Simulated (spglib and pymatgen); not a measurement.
A powder of EuGa4Au3 is tetragonal.

Simulated powder pattern, Cu Kα, λ = 1.54184 Å (kinematic, ideal powder, no thermal factors, no anomalous dispersion; the 18 strongest lines at most, above 1 %, up to 2θ = 90°):

```tsv
2θ (°)	I/Imax (%)
23.01	46
29.17	100
29.27	38
31.06	30
35.97	28
37.40	24
41.87	79
43.06	71
46.83	40
48.31	13
51.84	41
57.38	14
60.70	26
64.34	10
64.60	31
77.29	26
79.76	23
83.84	11
```

Q: Assign Miller indices and find the cell.

A: Centring P, a = b = 4.3154 Å, c = 8.6880 Å, α = β = γ = 90.00°. Lines: 23.01° (101), 29.17° (102), 29.27° (110), 31.06° (111), 35.97° (112), 37.40° (103), 41.87° (200), 43.06° (113), 46.83° (104), 48.31° (211), 51.84° (212), 57.38° (213), 60.70° (220), 64.34° (006), 64.60° (214), 77.29° (313), 79.76° (206), 83.84° (322). The structure behind the pattern has space group P4/mmm (No. 123); the lines alone need not fix it.

The structure is the DFT-relaxed one (GGA, GGA+U or r2SCAN) of Materials Project entry mp-1212681. By spglib and pymatgen, symprec 0.01 Å.
